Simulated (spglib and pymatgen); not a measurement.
```cif
data_Bi6Cl4Na2O8
_chemical_formula_sum 'Na2 Bi6 Cl4 O8'
_space_group_name_H-M_alt 'Amm2'
_space_group_IT_number 38
_space_group_name_Hall 'A 2 -2'
_cell_length_a 5.50303
_cell_length_b 5.51148
_cell_length_c 12.19055
_cell_angle_alpha 90.000
_cell_angle_beta 90.000
_cell_angle_gamma 90.000
loop_
_space_group_symop_operation_xyz
  'x, y, z'
  '-x, -y, z'
  '-x, y, z'
  'x, -y, z'
  'x, y+1/2, z+1/2'
  '-x, -y+1/2, z+1/2'
  '-x, y+1/2, z+1/2'
  'x, -y+1/2, z+1/2'
loop_
_atom_site_label
_atom_site_type_symbol
_atom_site_symmetry_multiplicity
_atom_site_Wyckoff_symbol
_atom_site_fract_x
_atom_site_fract_y
_atom_site_fract_z
_atom_site_occupancy
Na1 Na 2 b 0.50000 0.50000 0.14981 1
Bi1 Bi 2 a 0.00000 0.00000 0.15659 1
Bi2 Bi 2 a 0.00000 0.00000 0.84156 1
Bi3 Bi 2 b 0.50000 0.50000 0.84267 1
Cl1 Cl 2 a 0.00000 0.00000 0.50541 1
Cl2 Cl 2 b 0.50000 0.50000 0.49639 1
O1 O 8 f 0.24335 0.24266 0.25189 1
```

Decompose the zone-centre vibrations into irreducible representations and say which are IR or Raman active.

Point group mm2, 10 atoms in the primitive cell, 30 modes. Γ = 9A1 + 3A2 + 9B1 + 9B2. Acoustic: A1 + B1 + B2. IR active: 8A1 + 8B1 + 8B2. Raman active: 8A1 + 3A2 + 8B1 + 8B2. Silent: none. (Labels as in phonopy's character tables, standard setting.)

Coordinates from mp-1220820 of the Materials Project (computed, not measured). (spglib and pymatgen; tolerance 0.01 Å.)
